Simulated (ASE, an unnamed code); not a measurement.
# Relaxing Ti2P3H7NO13 (P2_13) (104 atoms)

How does Ti2P3H7NO13 (P2_13) (104 atoms) relax, and what do bonds, charges and levels look like afterwards?

Program: the unnamed code. Level of theory: Kohn-Sham DFT, PBE+D4, PAW (set soft_2), plane waves. Results are calculated unless marked as measured.

## (1) The structure

The cell holds 104 atoms: 8 Ti, 28 H, 12 P, 4 N and 52 O. Its edges and angles: a = 9.938 Å, b = 9.938 Å, c = 9.938 Å, α = 90.0°, β = 90.0°, γ = 90.0°. It derives from Ti2P3H7NO13 (P2_13), repeated 1×1×1. Ti2P3H7NO13, space group P2_13, structure from the Crystallography Open Database, 1 x 1 x 1 conventional cells; positions as listed; bonds to H set to neutron lengths (C-H 1.089, N-H 1.015, O-H 0.983, B-H 1.19 Å) where the listed ones are shorter.

Limits known from the start: The main run has no spin polarisation, so moments on Ti can't form in it, and no Hubbard term.

## (2) Single point at the start

A single point comes first, to see the forces before anything moves.

Contents of input.yaml:

```yaml
crystal:
  lattice:
    - [9.9384, 0.0, 0.0]
    - [0.0, 9.9384, 0.0]
    - [0.0, 0.0, 9.9384]
  atoms:
    - { symbol: Ti, position: [0.0849, 0.0849, 0.0849] }
    - { symbol: Ti, position: [0.4151, 0.9151, 0.5849] }
    - { symbol: Ti, position: [0.9151, 0.5849, 0.4151] }
    - { symbol: Ti, position: [0.5849, 0.4151, 0.9151] }
    [... 94 atom lines left out ...]
    - { symbol: O, position: [0.7042, 0.006, 0.0365] }
    - { symbol: O, position: [0.2958, 0.506, 0.4635] }
    - { symbol: O, position: [0.2143, 0.2857, 0.7143] }
    - { symbol: O, position: [0.2857, 0.7143, 0.2143] }
    - { symbol: O, position: [0.7857, 0.7857, 0.7857] }
    - { symbol: O, position: [0.7143, 0.2143, 0.2857] }
kpoints:
  mp_grid: { grid: [2, 2, 2] }
hamiltonian:
  xc: pbe
  dispersion: d4
scf:
  occupations: { method: gaussian, width: 0.025 }
output:
  forces: true
```

Run with:

```bash
> dft run input.yaml --threads 4 --pin off --max-ram 8192MiB --backend cpu --events-out ev --progress --plain --runs-dir out
```

The job ended after 47 s (4 threads of Arm Neoverse V2, shared host; peak memory 6 GiB; 3 min of CPU time).

Read from the output:

```
free energy            : -60624.9381 eV
free energy per atom   : -582.9321 eV/atom
SCF cycles             : 14
r.m.s. force component : 0.4421 eV/Å
longest force          : 1.14 eV/Å
Fermi energy           : 7.711 eV
```

The r.m.s. force component of 0.44 eV/Å sets the starting point.

Neighbours are counted within 1.21 Å (O-H), 1.93 Å (O-P), 2.64 Å (O-Ti), 1.27 Å (H-N).

Length of the force by element and coordination:

```tsv
element	coordination	atoms	mean length of the force (eV/Å)	spread	least	most
H	all	28	0.634	0.229	0.398	0.890
N	all	4	1.03	0	1.03	1.03
O	all	52	0.765	0.291	0.433	1.14
O	2	48	0.783	0.296	0.433	1.14
O	3	4	0.558	0	0.558	0.558
P	all	12	0.866	0	0.866	0.866
Ti	all	8	0.0993	0.0962	0.0031	0.196
```

## (3) Relaxation

The atoms are relaxed in the fixed cell, aiming at the force tolerance of the input.

Changes to input.yaml since step 2:

```diff
@@ -16 +16,4 @@
   forces: true
+relax:
+  f_tol: 0.05
+  max_steps: 42
```

Wall time 5.7 min (4 threads); peak memory 6.1 GiB; 22 min of CPU time.

The steps of the relaxation:

```tsv
step	energy less that of the first step (eV)	largest force component (eV/Å)
1	0.0000	0.9594
2	-1.6336	0.5885
3	-2.8040	0.4747
4	-3.7917	0.3205
5	-4.2236	0.2053
6	-4.2638	0.1514
7	-4.2958	0.1090
8	-4.3087	0.0791
9	-4.3111	0.0198
10	-4.3111	0.0197
```

The atoms that moved most (Å):

```tsv
atom	dx	dy	dz	length
H26	0.280	-0.600	-0.493	0.825
H27	0.280	0.600	0.493	0.825
H31	0.493	0.280	0.600	0.825
H30	-0.493	0.280	-0.600	0.825
H35	0.600	0.493	0.280	0.825
H34	-0.600	-0.493	0.280	0.825
H28	-0.280	-0.600	0.493	0.825
H25	-0.280	0.600	-0.493	0.825
```

The relaxation changed the energy by -41.5 meV/atom, and atoms moved by 0.31 Å r.m.s., 0.82 Å at most.

## (4) Structure statistics after relaxation

Density 2.83 g/cm³, 9.439 Å³ an atom.

Pair distribution functions g(r), in bins of 0.2 Å:

```tsv
r (Å)	total	O-O	O-H	O-P	O-Ti	O-N	H-H
1.00	1.93	0.00	3.06	0.00	0.00	0.00	0.00
1.20	0.00	0.00	0.00	0.00	0.00	0.00	0.00
1.40	0.00	0.00	0.00	0.00	0.00	0.00	0.00
1.60	2.74	0.00	1.30	12.70	0.00	0.00	12.80
1.80	0.26	0.00	0.96	0.00	0.00	0.00	0.00
2.00	0.89	0.00	0.00	0.00	11.55	0.00	0.00
2.20	0.17	0.00	0.62	0.00	0.00	0.00	0.00
2.40	0.14	0.56	0.00	0.00	0.00	0.00	0.00
2.60	1.55	3.71	1.40	0.00	0.00	0.00	0.00
2.80	1.25	2.64	1.25	0.00	0.00	2.83	0.00
3.00	0.85	0.76	1.04	0.00	0.00	4.76	0.00
3.20	1.07	1.00	2.15	0.70	0.00	2.17	0.00
3.40	1.05	0.60	1.15	0.64	0.00	0.00	0.00
3.60	0.86	0.00	0.24	2.25	0.88	1.81	1.82
3.80	1.23	0.23	2.03	1.57	2.31	0.00	0.00
4.00	1.15	1.97	1.02	1.88	0.73	0.00	0.76
4.20	1.16	0.40	1.29	1.75	2.54	0.44	0.69
4.40	1.21	1.26	0.83	0.80	2.92	0.00	0.61
4.60	0.80	0.65	0.76	0.36	0.69	2.08	1.72
4.80	0.68	1.34	0.56	0.66	0.00	0.99	0.51
5.00	0.94	1.10	1.16	0.59	0.00	1.78	1.44
5.20	1.23	2.06	0.99	0.83	0.43	2.52	1.32
5.40	0.80	0.48	0.88	1.56	0.00	0.80	1.64
5.60	0.99	0.77	1.12	1.20	1.08	0.00	1.14
5.80	1.14	0.94	1.35	0.45	1.35	1.34	1.78
6.00	0.77	0.78	0.80	0.84	1.56	0.00	0.33
6.20	1.02	0.91	0.84	1.36	1.46	0.57	0.92
6.40	1.06	1.20	0.78	1.46	1.10	0.56	1.17
```

## (5) Single point at the relaxed geometry

One more single point at the end of the walk gives the fuller output and checks the residual forces.

Contents of input.yaml:

```yaml
crystal:
  lattice:
    - [9.9384, 0.0, 0.0]
    - [0.0, 9.9384, 0.0]
    - [0.0, 0.0, 9.9384]
  atoms:
    - { symbol: Ti, position: [0.08737, 0.08737, 0.08737] }
    - { symbol: Ti, position: [0.41263, 0.91263, 0.58737] }
    - { symbol: Ti, position: [0.91263, 0.58737, 0.41263] }
    - { symbol: Ti, position: [0.58737, 0.41263, 0.91263] }
    [... 94 atom lines left out ...]
    - { symbol: O, position: [0.70432, 0.01764, 0.05008] }
    - { symbol: O, position: [0.29568, 0.51764, 0.44992] }
    - { symbol: O, position: [0.18505, 0.31495, 0.68505] }
    - { symbol: O, position: [0.31495, 0.68505, 0.18505] }
    - { symbol: O, position: [0.81495, 0.81495, 0.81495] }
    - { symbol: O, position: [0.68505, 0.18505, 0.31495] }
kpoints:
  mp_grid: { grid: [2, 2, 2] }
hamiltonian:
  xc: pbe
  dispersion: d4
scf:
  occupations: { method: gaussian, width: 0.025 }
output:
  forces: true
  stress: true
  populations: true
  dos:
    method: { smearing: { sigma: 0.08 } }
    de: 0.1
    projected: { site_lists: { H: [H], "N": ["N"], O: [O], P: [P], Ti: [Ti] } }
  eigenvalues: true
  write_density: true
  write_potential: true
  volumetric_format: npy
  elf: true
```

It took 84 s on 4 threads; peak memory 6 GiB; 5.4 min of CPU time.

Numbers from this run:

* free energy: -60629.2491 eV
* free energy per atom: -582.9735 eV/atom
* SCF cycles: 15
* pressure: 0.8261 GPa
* r.m.s. force component: 0.00822 eV/Å
* longest force: 0.03422 eV/Å
* Fermi energy: 7.465 eV
* levels partly filled by over 2 per cent: 9
* spilling of the projection: 0.01183

Löwdin charges by element (they lack the spilled electrons, 0.059 e an atom on average):

```tsv
element	coordination	atoms	mean charge (e)	spread	least	most
H	all	28	0.362	0.0289	0.334	0.396
N	all	4	-0.492	0	-0.492	-0.492
O	all	52	-0.747	0.0693	-0.769	-0.507
P	all	12	2.16	0	2.16	2.16
Ti	all	8	1.37	0.0161	1.35	1.38
```

Density of states as counts of states in windows of 1 eV (from the Fermi level), total and the larger projections:

```tsv
from (eV)	to (eV)	total	O p	Ti d
-10	-9	18.3	11.8	1.3
-9	-8	54.3	37.9	2.4
-8	-7	8.0	6.9	0.2
-7	-6	49.1	42.0	3.6
-6	-5	66.7	60.0	2.2
-5	-4	47.7	44.1	2.0
-4	-3	28.5	27.6	0.3
-3	-1	0.0	0.0	0.0
-1	0	5.9	0.5	5.0
0	1	42.1	5.3	35.0
1	2	6.9	0.6	4.8
2	3	25.3	3.4	17.2
3	4	4.4	0.4	0.1
4	5	6.8	0.7	0.1
```

The curve was stored every 0.10 eV, coarse against its broadening of 0.08 eV, so these counts are rough.

Between -26 and -10 eV lie 175 more states.

The stored curve holds about 454 of the 516 electrons; the rest, give or take the few that broadening carries across the Fermi level, lie in deeper levels below its range.

The levels nearest the highest filled one (over half full), pooled over k-points and spins:

```tsv
level less the highest filled one (eV)	occupation
-0.0211	1.80
-0.0032	1.21
-0.0032	1.21
0	1.07
0	1.07
0	1.07
0.015	0.444
0.015	0.444
0.0399	0.03
0.0399	0.03
0.0641	0
0.0641	0
```

Mean Löwdin charges: H +0.36, N -0.49, O -0.75, P +2.16, Ti +1.37 e (they miss 1.2 % of the electrons, so they add up to more than the cell's charge). Within 0.4 eV of the Fermi level the largest share is Ti d (85 % of the projected weight).

## (6) Summary of results

```yaml
energy_change_in_the_relaxation: -41.45 meV/atom
r_m_s_displacement: 0.313 Å
largest_displacement: 0.825 Å
free_energy_per_atom: -582.9735 eV/atom
density: 2.826 g/cm³
pressure: 0.8261 GPa
r_m_s_force_component: 0.00822 eV/Å
wall_time_of_the_3_dft_runs: 7.9 min
```

Relaxation lowers the energy by 41.5 meV/atom and moves atoms by 0.31 Å r.m.s.; the r.m.s. force component goes from 0.44 to 0.0082 eV/Å. First to last step the energy falls by 4.311 eV; the largest move, 0.83 Å, is that of H26, with 11 other atoms within 2 % of it. 9 levels are partly filled, by over 2 % (on the run's k-points): no clear gap opens at this level.

[Logs are printed without paths, hosts, clocks, repeated set-up lines and the standing remarks that a program may print on its own settings, such as how far it seeks lower states.]

[Hosts, paths, dates, database ids (printed as entryN), source tags and the programs' standing remarks are cut or masked in the printed files.]
